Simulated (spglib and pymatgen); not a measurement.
Data:

```xyz
29
Lattice="0.0000 5.2318 5.2318 5.2318 0.0000 5.2318 5.2318 5.2318 0.0000" Properties=species:S:1:pos:R:3 pbc="T T T"
Al     0.0000     0.0000     0.0000
Al     7.8476     7.8476     7.8476
Al     2.6159     2.6159     2.6159
Co     4.0018     6.4617     4.0018
Co     6.4617     4.0018     6.4617
Co     4.0018     4.0018     4.0018
Co     6.4617     6.4617     6.4617
Co     6.4617     4.0018     4.0018
Co     4.0018     6.4617     6.4617
Co     6.4617     6.4617     4.0018
Co     4.0018     4.0018     6.4617
Co     1.7808     3.4510     5.2318
Co     3.4510     1.7808     5.2318
Co     1.7808     1.7808     0.0000
Co     3.4510     3.4510     0.0000
Co     5.2318     1.7808     3.4510
Co     5.2318     3.4510     1.7808
Co     0.0000     1.7808     1.7808
Co     0.0000     3.4510     3.4510
Co     3.4510     5.2318     1.7808
Co     1.7808     5.2318     3.4510
Co     1.7808     0.0000     1.7808
Co     3.4510     0.0000     3.4510
B      5.2318     5.2318     2.8945
B      5.2318     5.2318     7.5690
B      2.8945     5.2318     5.2318
B      7.5690     5.2318     5.2318
B      5.2318     2.8945     5.2318
B      5.2318     7.5690     5.2318
```

Task: Reduce this cell to its standard setting and name the space group.

Result: Cubic, point group m-3m, Pearson symbol cF116; the primitive cell holds 29 atoms. Sites, in one of the equivalent choices of origin:

Space group Fm-3m (No. 225); a = 10.464 Å, b = 10.464 Å, c = 10.464 Å, α = 90.00°, β = 90.00°, γ = 90.00°

```csv
atom,site,symmetry,x,y,z
Al,4a,m-3m,0.0000,0.0000,0.0000
Al,8c,-43m,0.2500,0.2500,0.2500
Co,32f,.3m,0.3824,0.3824,0.3824
Co,48h,m.m2,0.0000,0.1702,0.1702
B,24e,4m.m,0.0000,0.0000,0.2766
```

Coordinates from mp-505537 of the Materials Project (computed, not measured). (spglib and pymatgen; tolerance 0.01 Å.)
